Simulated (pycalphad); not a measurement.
Source of the numbers: pycalphad with the COST 507 light-alloy database (1999); pressure 1 atm. The database dates from 1999; later assessments differ in places, in temperatures and in the compounds included. Amounts are mole fractions of atoms.

Problem. Give the equilibrium state of Al-9.772Li (wt.%) at 875 K.

Solution. liquid, fraction 0.839, with 8.5 Li wt.%; ALLI, fraction 0.161, with 18.2 Li wt.%.

Problem. Give the equilibrium state of Al-9.772Li (wt.%) at 850 K.

Solution. 
```
T = 850.00 K, P = 101325 Pa, N = 1 mol of atoms
G = -42274 J/mol, H = 4933 J/mol, S = 55.54 J/(mol K)  (SER reference)
chemical potentials (J/mol): Al -34285, Li -61248
phase             fraction      x(Al)      x(Li)
FCC_A1              0.5266     0.8533     0.1467
ALLI                0.4734     0.5373     0.4627
```

Database names, with the compositions (at.%) that they take in these runs: ALLI: Al 52-54 Li 46-48. FCC_A1 is fcc.
